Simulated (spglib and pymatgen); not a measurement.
The cell below is in an arbitrary setting: basis, origin, orientation and order of atoms are not standard.

```cif
data_Ce2Pt6Si2
_chemical_formula_sum 'Ce2 Pt6 Si2'
_space_group_name_H-M_alt 'P 1'
_space_group_IT_number 1
_cell_length_a 6.84024
_cell_length_b 7.96300
_cell_length_c 6.84024
_cell_angle_alpha 75.598
_cell_angle_beta 73.169
_cell_angle_gamma 30.795
loop_
_space_group_symop_operation_xyz
  'x, y, z'
loop_
_atom_site_label
_atom_site_type_symbol
_atom_site_fract_x
_atom_site_fract_y
_atom_site_fract_z
_atom_site_occupancy
Ce1 Ce 0.06806 0.61081 0.47128 1
Ce2 Ce 0.56806 0.61081 0.97128 1
Pt1 Pt 0.07604 0.61081 0.97926 1
Pt2 Pt 0.75331 0.11081 0.15653 1
Pt3 Pt 0.57604 0.61081 0.47926 1
Pt4 Pt 0.25331 0.11081 0.65653 1
Pt5 Pt 0.32604 0.11081 0.22926 1
Pt6 Pt 0.82604 0.11081 0.72926 1
Si1 Si 0.46258 0.11081 0.86580 1
Si2 Si 0.96258 0.11081 0.36580 1
```

Problem. Find the space group, the conventional cell and the occupied Wyckoff positions.

Solution. Tetragonal, point group 4mm, Pearson symbol tP5; the primitive cell holds 5 atoms. Sites, in one of the equivalent choices of origin:

Space group P4mm (No. 99); a = 4.0768 Å, b = 4.0768 Å, c = 5.4926 Å, α = 90.00°, β = 90.00°, γ = 90.00°

```
atom  site  symmetry       x       y       z
----  ----  --------  ------  ------  ------
Ce      1b       4mm  0.5000  0.5000  0.7218
Si      1a       4mm  0.0000  0.0000  0.0108
Pt      2c      2mm.  0.0000  0.5000  0.2377
Pt      1a       4mm  0.0000  0.0000  0.5923
```

The structure is the DFT-relaxed one (GGA, GGA+U or r2SCAN) of Materials Project entry mp-1207119. By spglib and pymatgen, symprec 0.01 Å.
